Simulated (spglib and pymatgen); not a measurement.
```yaml
crystal:
  lattice:
    - [0.00000, 5.11886, 5.11886]
    - [5.11886, 0.00000, 5.11886]
    - [5.11886, 5.11886, 0.00000]
  atoms:
    - { symbol: Ca, position: [0.62500, 0.12500, 0.62500] }
    - { symbol: Ca, position: [0.62500, 0.62500, 0.62500] }
    - { symbol: Ca, position: [0.12500, 0.62500, 0.62500] }
    - { symbol: Ca, position: [0.62500, 0.62500, 0.12500] }
    - { symbol: Ru, position: [0.62500, 0.12500, 0.12500] }
    - { symbol: Ru, position: [0.12500, 0.12500, 0.62500] }
    - { symbol: Ru, position: [0.12500, 0.62500, 0.12500] }
    - { symbol: Ru, position: [0.12500, 0.12500, 0.12500] }
    - { symbol: O, position: [0.19548, 0.19548, 0.80452] }
    - { symbol: O, position: [0.44548, 0.44548, 0.05452] }
    - { symbol: O, position: [0.80452, 0.80452, 0.19548] }
    - { symbol: O, position: [0.05452, 0.05452, 0.44548] }
    - { symbol: O, position: [0.80452, 0.19548, 0.19548] }
    - { symbol: O, position: [0.05452, 0.44548, 0.44548] }
    - { symbol: O, position: [0.19548, 0.80452, 0.80452] }
    - { symbol: O, position: [0.44548, 0.05452, 0.05452] }
    - { symbol: O, position: [0.19548, 0.80452, 0.19548] }
    - { symbol: O, position: [0.44548, 0.05452, 0.44548] }
    - { symbol: O, position: [0.80452, 0.19548, 0.80452] }
    - { symbol: O, position: [0.05452, 0.44548, 0.05452] }
    - { symbol: O, position: [0.50000, 0.50000, 0.50000] }
    - { symbol: O, position: [0.75000, 0.75000, 0.75000] }
```

Q: Compute the reciprocal basis b1, b2, b3 (a_i·b_j = 2π δ_ij).

A: rows in 1/Å:
```
-0.6137   0.6137   0.6137
 0.6137  -0.6137   0.6137
 0.6137   0.6137  -0.6137
```

Zone volume 0.9247 Å⁻³.

Q: Reduce the Γ-centred 4×4×4 Monkhorst–Pack mesh by symmetry and time reversal: how many points are left?

A: 8 of 64.

Coordinates from mp-554638 of the Materials Project (computed, not measured). By spglib and pymatgen, symprec 0.01 Å.
